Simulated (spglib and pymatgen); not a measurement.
## Tb$_{7}$RuI$_{12}$ in R-3

Space group R-3, hexagonal axes (No. 148); a = b = 15.6972 Å, c = 10.8767 Å, α = β = 90.00°, γ = 120.00°

```json
[
 {"atom": "Tb", "site": "18f", "symmetry": "1", "x": "0.1592", "y": "0.0439", "z": "0.1365"},
 {"atom": "Tb", "site": "3b", "symmetry": "-3.", "x": "0.0000", "y": "0.0000", "z": "0.5000"},
 {"atom": "Ru", "site": "3a", "symmetry": "-3.", "x": "0.0000", "y": "0.0000", "z": "0.0000"},
 {"atom": "I", "site": "18f", "symmetry": "1", "x": "0.1273", "y": "0.1764", "z": "0.3369"},
 {"atom": "I", "site": "18f", "symmetry": "1", "x": "0.3155", "y": "0.2350", "z": "0.0061"}
]
```

Problem. State what symmetry allows for the dielectric, piezoelectric and elastic tensors.

Solution. 
```
Item                                                                                                                 Result
------------------------  -------------------------------------------------------------------------------------------------
Point group                                                                                                              -3
Centre of inversion                                                                                                     yes
Chiral (Sohncke) group                                                                                                   no
Spontaneous polarisation                                                                                          forbidden
Dielectric tensor                                                                     2 independent; non-zero ε11, ε22, ε33
Piezoelectric tensor                                                                                               all zero
Elastic tensor            7 independent; non-zero C11, C12, C13, C14, C15, C22, C23, C24, C25, C33, C44, C46, C55, C56, C66
```

(Cartesian frame: a along x, b in the xy plane; Voigt indices.)

Coordinates from mp-1188900 of the Materials Project (computed, not measured). (spglib and pymatgen; tolerance 0.01 Å.)
